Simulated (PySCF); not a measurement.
disilene cation (H4Si2), SMILES [SiH2]=[SiH2] (connectivity only; charge and spin as stated), charge +1, multiplicity 2.

Geometry optimised at TPSSh-D3(BJ)/def2-TZVP. The spin state was assumed, not searched.

The numbers are results of TDA-LC-ωPBE/def2-TZVPD (PySCF), not measurements.

Vertical excitations. The molecule is in vacuum.

```tsv
state	energy (eV)	λ (nm)	f	main pairs
root 1	3.32	373	0.161	α HOMO→LUMO 95 %
root 2	3.87	320	0.000	β HOMO→LUMO 97 %
root 3	4.82	257	0.000	α HOMO→LUMO+1 93 %
root 4	5.09	244	0.000	β HOMO−1→LUMO 86 %
root 5	5.14	241	0.000	α HOMO→LUMO+2 58 %, α HOMO−1→LUMO 36 %
root 6	5.52	224	0.000	α HOMO−2→LUMO 8 %, β HOMO−2→LUMO 68 %, β HOMO−1→LUMO+1 17 %
root 7	5.61	221	0.000	α HOMO−1→LUMO 58 %, α HOMO→LUMO+2 35 %
root 8	6.50	191	0.052	α HOMO→LUMO+3 91 %
root 9	6.65	186	0.000	α HOMO−2→LUMO 88 %, β HOMO−2→LUMO 9 %
root 10	6.71	185	0.000	β HOMO→LUMO+1 86 %
```
Unrestricted roots are not spin-pure.
